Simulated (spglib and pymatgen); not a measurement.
## Ca$_{4}$In$_{2}$N: a form to analyse

A powder of Ca4In2N is tetragonal.

Simulated powder pattern, Cu Kα, λ = 1.54184 Å (kinematic, ideal powder, no thermal factors, no anomalous dispersion; the 18 strongest lines at most, above 1 %, up to 2θ = 90°):

| 2θ (°) | I/Imax (%) |
|---|---|
| 12.14 | 12 |
| 18.23 | 14 |
| 23.62 | 20 |
| 26.26 | 5.7 |
| 31.56 | 100 |
| 36.41 | 40 |
| 37.00 | 16 |
| 38.56 | 5.1 |
| 40.31 | 8.3 |
| 43.86 | 7.8 |
| 52.44 | 13 |
| 52.88 | 22 |
| 62.51 | 26 |
| 63.30 | 8.3 |
| 65.91 | 10 |
| 85.91 | 5.1 |
| 86.62 | 6.8 |
| 88.62 | 5.5 |

Question: What lattice and cell parameters give these lines?

Answer: Centring I, a = 4.9353 Å, b = 4.9353 Å, c = 29.1542 Å, α = 90.00°, β = 90.00°, γ = 90.00°. Lines: 12.14° (004), 18.23° (101), 23.62° (105), 26.26° (112), 31.56° (116), 36.41° (200), 37.00° (0 0 12), 38.56° (1 0 11), 40.31° (1 1 10), 43.86° (215), 52.44° (220), 52.88° (2 0 12), 62.51° (316), 63.30° (1 1 18), 65.91° (2 2 12), 85.91° (336), 86.62° (3 1 18), 88.62° (420). The structure behind the pattern has space group I4₁/amd, origin choice 1 (No. 141); the lines alone need not fix it.

Coordinates from mp-20419 of the Materials Project (computed, not measured). (spglib and pymatgen; tolerance 0.01 Å.)
